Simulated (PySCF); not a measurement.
Gas-phase reaction: CN → C + N

Computed with PySCF (xtb for GFN2) and rigid-rotor harmonic-oscillator thermochemistry at 1 bar. Table values come from the NASA 1993 polynomials. After a fit of one offset per element over all species, the range-separated, M06-2X, PBE0/def2-QZVP and CCSD(T)/def2-TZVPP enthalpies, where run, lie to one side of the table for CN (+32 kJ/mol): a fault of the table's entry, another state or a shared error of the levels is possible; this was not checked at source. † marks an energy on the PBE0/def2-TZVP geometry and frequencies; other levels use their own. 6-31G* has spherical d functions here. Open shells (unrestricted): CN (multiplicity 2), C (multiplicity 3, electronic degeneracy 9), N (multiplicity 4). GFN2 has no spin-polarisation term. Spin-orbit splitting is ignored; it lowers the true energy and changes the entropy of C. B3LYP is the form with VWN-RPA correlation. For this reaction the table lies outside the span of B3LYP, M06-2X, PBE0, r2SCAN, ωB97M-V, ωB97X-V in their largest bases here; which side is off was not settled. The harmonic model lacks anharmonicity and excited electronic states, which grow with temperature; levels with a mode under 35 cm⁻¹ are left out. The table's entry may be an old estimate for CN (not checked at source).

| level | ΔH°(298 K), kJ | minus table | ΔG°(1600 K), kJ |
|---|---|---|---|
| table | 749.1 | - | 560.1 |
| B3LYP/6-31G* | 729.1 | -20.0 | 539.8 |
| BLYP/def2-TZVP† | 789.0 | 39.9 | 599.3 |
| GFN2-xTB | 1294.0 | 544.9 | 1103.5 |
| M06-2X/def2-TZVP† | 730.8 | -18.3 | 541.1 |
| PBE0/def2-SVP† | 741.5 | -7.6 | 551.8 |
| LDA/def2-TZVP† | 906.8 | 157.7 | 717.1 |
| ωB97M-V/def2-TZVP† | 726.0 | -23.1 | 536.3 |
